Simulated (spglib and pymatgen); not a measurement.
Total pair distribution g(r) of the ideal crystal, all pairs weighted alike, broadened by a Gaussian of σ = 0.08 Å:

(r (Å), g(r)): (2.0, 0.00); (2.1, 0.03); (2.2, 0.43); (2.3, 2.11); (2.4, 4.55); (2.5, 2.92); (2.6, 0.44); (2.7, 0.01); (2.8, 0.00); (2.9, 0.00); (3.0, 0.00); (3.1, 0.12); (3.2, 1.08); (3.3, 2.30); (3.4, 1.42); (3.5, 1.75); (3.6, 2.79); (3.7, 2.46); (3.8, 1.18); (3.9, 0.58); (4.0, 0.85); (4.1, 1.48); (4.2, 0.82); (4.3, 0.11); (4.4, 0.00); (4.5, 0.00); (4.6, 0.11); (4.7, 0.81); (4.8, 1.50); (4.9, 0.84); (5.0, 0.36); (5.1, 0.89); (5.2, 1.11); (5.3, 1.04); (5.4, 0.90); (5.5, 1.70); (5.6, 2.62); (5.7, 2.09); (5.8, 1.48); (5.9, 0.67); (6.0, 0.11)

### Question
Which structure gives this pair distribution?
A) FeAsS, P2₁/c (No. 14), a = 5.6927 Å, b = 5.6389 Å, c = 5.7118 Å, α = γ = 90.00°, β = 111.67°
B) CeAsS, Pnma (No. 62), a = 16.9892 Å, b = 3.9430 Å, c = 3.9395 Å, α = β = γ = 90.00°
C) Cu(IrS2)2, Fd-3m, origin choice 1 (No. 227), a = b = c = 9.8657 Å, α = β = γ = 90.00°
D) AsIrS, P2₁3 (No. 198), a = b = c = 5.8162 Å, α = β = γ = 90.00°

### Answer
D, AsIrS, P2₁3 (No. 198), a = b = c = 5.8162 Å, α = β = γ = 90.00°

Other candidates: Cu(IrS2)2, DFT-relaxed, Materials Project mp-15065; CeAsS, DFT-relaxed, Materials Project mp-1095615; FeAsS, DFT-relaxed, Materials Project mp-561511.

Coordinates from mp-1228823 of the Materials Project (computed, not measured). By spglib and pymatgen, symprec 0.01 Å.
